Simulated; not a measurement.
A self-consistent single point of P (Cm, 4 atoms in the cell) with the unnamed code.

Method: PBE (plane waves, PAW; the unnamed code).

```yaml
crystal:
  lattice:
    - [1.64672, -5.21380, 0.00000]
    - [1.64672, 5.21380, 0.00000]
    - [0.00000, 0.00000, 4.35810]
  atoms:
    - { symbol: P, position: [0.10170, 0.89830, 0.93087] }
    - { symbol: P, position: [0.39830, 0.60170, 0.41940] }
    - { symbol: P, position: [0.60170, 0.39830, 0.58060] }
    - { symbol: P, position: [0.89830, 0.10170, 0.08060] }
```

Reference input (self-consistent single point, DFT, PBE, plane waves, default PAW files): basis.ecutwfc = 420 eV; kpoints.mp_grid.grid = 8 8 6; hamiltonian.xc = pbe; hamiltonian.pseudopotentials = {kind: paw} (the program's default PAW files); scf.occupations.method = fermi_dirac; scf.occupations.width = 0.05 eV. This run's input differs from it in these lines:

Input for the unnamed code:
```diff
@@ -14,3 +14,3 @@
 kpoints:
-  mp_grid: { grid: [8, 8, 6] }
+  mp_grid: { grid: [4, 4, 3] }
 hamiltonian:
```

The program printed (abridged):

```
SCF iter   1: F=—  HF=-3022.513891 eV  |F-HF|=—  |Δ(HF+E_count)|=         —  Δρ=2.39e-3  dr2=2.81e-3  ethr=1.77e-3  ⟨swp⟩=7.5  Hψ=1736  notcnv=0
all-band conjugate gradients solve this SCF's bands
preconditioner: auto → none
SCF iter   2: F=—  HF=-3022.513157 eV  |F-HF|=—  |Δ(HF+E_count)|=   7.34e-4  Δρ=1.16e-3  dr2=6.76e-4  ethr=1.41e-5  ⟨swp⟩=3.1  Hψ=602  notcnv=0
SCF iter   3: F=—  HF=-3022.513265 eV  |F-HF|=—  |Δ(HF+E_count)|=   1.08e-4  Δρ=3.86e-4  dr2=2.47e-4  ethr=3.38e-6  ⟨swp⟩=2.2  Hψ=380  notcnv=0
SCF iter   4: F=—  HF=-3022.513230 eV  |F-HF|=—  |Δ(HF+E_count)|=   3.54e-5  Δρ=1.41e-4  dr2=1.60e-5  ethr=1.23e-6  ⟨swp⟩=2.1  Hψ=363  notcnv=0
SCF iter   5: F=—  HF=-3022.513233 eV  |F-HF|=—  |Δ(HF+E_count)|=   3.57e-6  Δρ=5.29e-5  dr2=2.27e-6  ethr=8.00e-8  ⟨swp⟩=3.1  Hψ=491  notcnv=0
SCF iter   6: F=—  HF=-3022.513233 eV  |F-HF|=—  |Δ(HF+E_count)|=   1.03e-7  Δρ=1.27e-5  dr2=2.88e-7  ethr=1.14e-8  ⟨swp⟩=2.1  Hψ=370  notcnv=0
SCF iter   7: F=-3022.513233 eV  HF=-3022.513233 eV  |F-HF|=5.39e-8  |Δ(HF+E_count)|=   5.63e-8  Δρ=6.30e-6  dr2=6.89e-8  ethr=5.00e-10  ⟨swp⟩=6.7  Hψ=1298  notcnv=0
SCF 1 converged in 7 iterations: F = -3022.513233 eV  dr2 = 6.89e-8
Free energy (F): -3022.513233 eV
Internal energy: -3022.511893 eV  (E = F + TS)
E sigma→0 (E₀):  -3022.512563 eV
Entropy (-TS):   -0.001340 eV (-0.335 meV/atom)
Fermi energy:    7.923417 eV
--- Forces (eV/Å), atoms counted from 1 ---
  atom   1  P     -0.00000000    -0.28276315    -0.53930283
  atom   2  P      0.00000000     0.29599632     0.17721248
  atom   3  P      0.00000000    -0.29348638     0.40915820
  atom   4  P      0.00000000     0.28025635    -0.04706764
--- Stress (GPa, compression-positive) ---
        4.016177       0.000000       0.000000
        0.000000       4.445440       0.571522
        0.000000       0.571522       0.685317
  P = ⅓ Tr σ = 3.0490 GPa (30.490 kbar)
  The stress holds the Pulay correction. Without it, at fixed plane waves, as pw.x and ABINIT print it: P = 3.0266 GPa
```

The run converged in 7 iterations. Against the reference run the free energy rises by 27.5 meV/atom, the pressure stays near 3.05 GPa while the zz stress (positive for compression) goes from 1.71 to 0.69 GPa and the largest force goes from 0.561 to 0.609 eV/Å.

The starting cell has typed, rounded lattice constants, without a prior relaxation at this level. Its lattice was rescaled by up to half a per cent. One atom was moved a little off its site on purpose. With a pressure of about 3 GPa the cell is away from its equilibrium volume at this level. The unnamed code's pressure includes its estimate of the finite-basis (Pulay) stress.
